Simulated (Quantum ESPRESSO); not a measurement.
Rb$_{2}$NaScCl$_{6}$, space group Fm-3m (No. 225):

```yaml
crystal:
  lattice:
    - [0.00000, 5.19068, 5.19068]
    - [5.19068, 0.00000, 5.19068]
    - [5.19068, 5.19068, 0.00000]
  atoms:
    - { symbol: Rb, position: [0.75000, 0.75000, 0.75000] }
    - { symbol: Rb, position: [0.25000, 0.25000, 0.25000] }
    - { symbol: Na, position: [0.50000, 0.50000, 0.50000] }
    - { symbol: Sc, position: [0.00000, 0.00000, 0.00000] }
    - { symbol: Cl, position: [0.76058, 0.23942, 0.23942] }
    - { symbol: Cl, position: [0.23942, 0.76058, 0.76058] }
    - { symbol: Cl, position: [0.23942, 0.76058, 0.23942] }
    - { symbol: Cl, position: [0.76058, 0.23942, 0.76058] }
    - { symbol: Cl, position: [0.23942, 0.23942, 0.76058] }
    - { symbol: Cl, position: [0.76058, 0.76058, 0.23942] }
```
The geometry is a computed Materials Project entry, not a measured one. It is Rb2NaScCl6 in Fm-3m; whether this form has been observed was not checked. Stability against distortions was not tested. The run has no spin polarisation.

```tsv
site	Wyckoff letter	site symmetry
Rb	c	-43m
Na	b	m-3m
Sc	a	m-3m
Cl	e	4mm
```

Cores are frozen. Against all-electron runs on small test molecules, this scheme's |Vzz| missed by −3 to −9 % on Cl.

Where does symmetry force the field gradient to vanish or to be axial, and what does the PAW reconstruction of the field gradient on a scalar-relativistic PBE ground state (a modified build of Quantum ESPRESSO, JTH datasets) give?


```json
[
 {"site": "Rb", "by symmetry": "vanishes (cubic site)", "Vzz (a.u.)": "0", "η_Q": "–"},
 {"site": "Na", "by symmetry": "vanishes (cubic site)", "Vzz (a.u.)": "0", "η_Q": "–"},
 {"site": "Sc", "by symmetry": "vanishes (cubic site)", "Vzz (a.u.)": "0", "η_Q": "–"},
 {"site": "Cl", "by symmetry": "axial, η = 0 (an axis of order 3 or more)", "Vzz (a.u.)": "0.541", "η_Q": "0.00"}
]
```
